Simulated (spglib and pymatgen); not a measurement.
Here is the system:

```
CELL_PARAMETERS angstrom
      3.99584   -11.45555     0.00000
      3.99584    11.45555     0.00000
      0.00000     0.00000    11.01829
ATOMIC_POSITIONS crystal
  Cu 0.70013 0.70013 0.00000
  Cu 0.29987 0.29987 0.00000
  Cu 0.79987 0.79987 0.50000
  Cu 0.20013 0.20013 0.50000
  P  0.21880 0.78120 0.97331
  P  0.78120 0.21880 0.02669
  P  0.28120 0.71880 0.47331
  P  0.71880 0.28120 0.52669
  P  0.11471 0.88529 0.20837
  P  0.88529 0.11471 0.79163
  P  0.38529 0.61471 0.70837
  P  0.61471 0.38529 0.29163
  P  0.93949 0.77987 0.04369
  P  0.06051 0.22013 0.95631
  P  0.56051 0.72013 0.54369
  P  0.43949 0.27987 0.45631
  P  0.77987 0.93949 0.95631
  P  0.22013 0.06051 0.04369
  P  0.72013 0.56051 0.45631
  P  0.27987 0.43949 0.54369
  Se 0.93990 0.62418 0.93119
  Se 0.06010 0.37582 0.06881
  Se 0.56010 0.87582 0.43119
  Se 0.43990 0.12418 0.56881
  Se 0.62418 0.93990 0.06881
  Se 0.37582 0.06010 0.93119
  Se 0.87582 0.56010 0.56881
  Se 0.12418 0.43990 0.43119
  Se 0.21296 0.78704 0.18091
  Se 0.78704 0.21296 0.81909
  Se 0.28704 0.71296 0.68091
  Se 0.71296 0.28704 0.31909
  I  0.46739 0.53261 0.17875
  I  0.53261 0.46739 0.82125
  I  0.03261 0.96739 0.67875
  I  0.96739 0.03261 0.32125
```

Q: Find the space group, the conventional cell and the occupied Wyckoff positions.

A: Orthorhombic, point group mmm, Pearson symbol oS72; the primitive cell holds 36 atoms. Sites, in one of the equivalent choices of origin:

Space group Cmce (No. 64); a = 7.992 Å, b = 22.911 Å, c = 11.018 Å, α = 90.00°, β = 90.00°, γ = 90.00°

| atom | site | symmetry | x | y | z |
|---|---|---|---|---|---|
| Cu | 8d | 2.. | 0.2999 | 0.0000 | 0.0000 |
| P | 8f | m.. | 0.0000 | 0.2188 | 0.0267 |
| P | 8f | m.. | 0.0000 | 0.3853 | 0.2916 |
| P | 16g | 1 | 0.3597 | 0.4202 | 0.0437 |
| Se | 16g | 1 | 0.2180 | 0.1579 | 0.0688 |
| Se | 8f | m.. | 0.0000 | 0.2870 | 0.3191 |
| I | 8f | m.. | 0.0000 | 0.0326 | 0.3213 |

The structure is the DFT-relaxed one (GGA, GGA+U or r2SCAN) of Materials Project entry mp-1202691. Analysis: spglib and pymatgen, 0.01 Å.
